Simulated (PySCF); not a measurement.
SMILES C(O)CC[CH2], doublet (PBE0/def2-SVP optimised geometry):

```
14

C      0.346     1.221     0.000
C     -0.406    -0.036     0.249
C      0.241    -1.288    -0.341
C      0.276    -1.296    -1.862
O      0.816    -2.475    -2.393
H      1.440     1.221     0.000
H     -0.159     2.190     0.000
H     -1.440     0.061    -0.127
H     -0.521    -0.189     1.344
H      1.275    -1.378     0.044
H     -0.294    -2.190    -0.002
H      0.809    -0.394    -2.227
H     -0.753    -1.223    -2.252
H      1.729    -2.543    -2.096
```

Method: unrestricted PBE0/def2-TZVP run with PySCF 2.14.0.

### Question
What are the frontier orbital energies (α orbitals alone; a β orbital can be the lowest empty one) and the dipole moment?

### Answer
HOMO-2 -9.07 eV, HOMO-1 -7.88 eV, HOMO -6.02 eV, LUMO 1.09 eV, LUMO+1 1.42 eV; dipole moment 1.62 D.

Meta-Löwdin charges at PBE0/def2-TZVP: C1 -0.27, C2 -0.20, C3 -0.21, C4 0.01, O5 -0.54, H6 0.11, H7 0.12, H8 0.11, H9 0.12, H10 0.09, H11 0.11, H12 0.09, H13 0.11, H14 0.33.
